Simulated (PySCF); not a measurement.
Gas-phase reaction: 2 MgF + 2 I₂ ⇌ 2 MgI₂ + F₂

Computed with PySCF and rigid-rotor harmonic-oscillator thermochemistry at 1 bar. The comparison is the NASA 1993 polynomial table, which mixes measured and estimated data. After a fit of one offset per element over all species, the range-separated, M06-2X, PBE0/def2-QZVP and CCSD(T)/def2-TZVPP enthalpies, where run, lie to one side of the table for I₂ (+16 kJ/mol): a fault of the table's entry, another state or a shared error of the levels is possible; this was not checked at source. S°(298 K) at PBE0/def2-TZVP differs from the NASA 1993 table for MgI₂ (-7 J/mol/K); whether the harmonic model or the table's entry is off was not settled. † marks an energy on the PBE0/def2-TZVP geometry and frequencies. MP2 freezes the core. Open shells (unrestricted): MgF (multiplicity 2); the rest are closed-shell singlets. For Mg the outer core is correlated in a valence basis, which is rough. I: scalar-relativistic def2 core potential, no spin-orbit coupling. For this reaction the table lies outside the span of B3LYP, CCSD(T), M06-2X, MP2, PBE0, r2SCAN, ωB97M-V, ωB97X-V in their largest bases here; which side is off was not settled. MP2 isn't extrapolated to the basis-set limit; its ΔH°(298 K) is -60.5 kJ in def2-SVP and -24.3 kJ in def2-TZVPP. The harmonic model lacks anharmonicity and excited electronic states, which grow with temperature; levels with a mode under 35 cm⁻¹ are left out. Soft modes under 120 cm⁻¹ make the harmonic entropy rough for MgI₂. The table's entry may be an old estimate for MgF, MgI₂ (not checked at source).

log10 K (1 bar standard state):

```json
[
 {"T (K)": "600", "table": "-8.9", "BLYP/def2-TZVP†": "-8.4", "M06-2X/def2-TZVP†": "-3.0", "MP2/def2-SVP†": "-1.9", "MP2/def2-TZVPP†": "-5.0"},
 {"T (K)": "800", "table": "-8.2", "BLYP/def2-TZVP†": "-8.0", "M06-2X/def2-TZVP†": "-4.0", "MP2/def2-SVP†": "-3.1", "MP2/def2-TZVPP†": "-5.5"},
 {"T (K)": "1200", "table": "-7.4", "BLYP/def2-TZVP†": "-7.5", "M06-2X/def2-TZVP†": "-4.8", "MP2/def2-SVP†": "-4.3", "MP2/def2-TZVPP†": "-5.9"},
 {"T (K)": "1800", "table": "-6.8", "BLYP/def2-TZVP†": "-7.1", "M06-2X/def2-TZVP†": "-5.3", "MP2/def2-SVP†": "-5.0", "MP2/def2-TZVPP†": "-6.0"},
 {"T (K)": "2500", "table": "-6.5", "BLYP/def2-TZVP†": "-6.9", "M06-2X/def2-TZVP†": "-5.6", "MP2/def2-SVP†": "-5.3", "MP2/def2-TZVPP†": "-6.0"}
]
```
Ten kJ in ΔG° is worth 0.87 decades in K at 600 K and 0.21 at 2500 K.
